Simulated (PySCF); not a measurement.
Gas-phase reaction: 2 TaCl3NH + NH3 + Cl2 → 2 TaCl4NH2 + NH

Computed with PySCF and rigid-rotor harmonic-oscillator thermochemistry at 1 bar. † marks an energy on the PBE0/def2-TZVP geometry and frequencies. MP2 freezes the core. Open shells (unrestricted): NH (multiplicity 3); the rest are closed-shell singlets. Ta: scalar-relativistic def2 core potential, no spin-orbit coupling. TaCl3NH, TaCl4NH2: computed as isolated molecules; such fragments, hydroxides, amides, oligomers or adducts are transient or little studied in the gas. MP2 isn't extrapolated to the basis-set limit; its ΔH°(298 K) is -5.8 kJ in def2-SVP and 17.5 kJ in def2-TZVPP. The harmonic model lacks anharmonicity and excited electronic states, which grow with temperature; levels with a mode under 35 cm⁻¹ are left out. Soft modes under 120 cm⁻¹ make the harmonic entropy rough for TaCl3NH, TaCl4NH2.

```json
[
 {"level": "BLYP/def2-TZVP†", "ΔE electronic, kJ": "33", "ΔH°(298 K), kJ": "30", "ΔS°(298 K), J/K": "-147", "ΔG°(1000 K), kJ": "166"},
 {"level": "MP2/def2-SVP†", "ΔE electronic, kJ": "-3", "ΔH°(298 K), kJ": "-6", "ΔS°(298 K), J/K": "-147", "ΔG°(1000 K), kJ": "130"},
 {"level": "MP2/def2-TZVPP†", "ΔE electronic, kJ": "20", "ΔH°(298 K), kJ": "17", "ΔS°(298 K), J/K": "-147", "ΔG°(1000 K), kJ": "153"},
 {"level": "PBE0/def2-QZVP†", "ΔE electronic, kJ": "-21", "ΔH°(298 K), kJ": "-24", "ΔS°(298 K), J/K": "-147", "ΔG°(1000 K), kJ": "111"},
 {"level": "ωB97M-V/def2-TZVP†", "ΔE electronic, kJ": "-30", "ΔH°(298 K), kJ": "-33", "ΔS°(298 K), J/K": "-147", "ΔG°(1000 K), kJ": "103"}
]
```
ΔH° is lowest at ωB97M-V/def2-TZVP† and highest at BLYP/def2-TZVP†. No reference value is set beside these.
